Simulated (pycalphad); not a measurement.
CALPHAD calculation (pycalphad, COST 507 light-alloy database (1999)), 1 atm. The data set is of 1999 and partly superseded. Amounts are mole fractions of atoms.

Give the equilibrium state of Sn-3.24Al (at.%) at 117 °C.

bct (Sn), fraction 0.969, with 0.18 Al at.%; fcc, fraction 0.031, with >99.99 Al at.%.

Give the equilibrium state of Sn-3.24Al (at.%) at 257 °C.


```
T = 530.00 K, P = 101325 Pa, N = 1 mol of atoms
G = -29234 J/mol, H = 14162 J/mol, S = 81.88 J/(mol K)  (SER reference)
chemical potentials (J/mol): Sn -29649, Al -16849
phase             fraction      x(Sn)      x(Al)
LIQUID              0.9951     0.9724     0.0276
FCC_A1              0.0049   6.73e-05     0.9999
```

FCC_A1 is fcc.
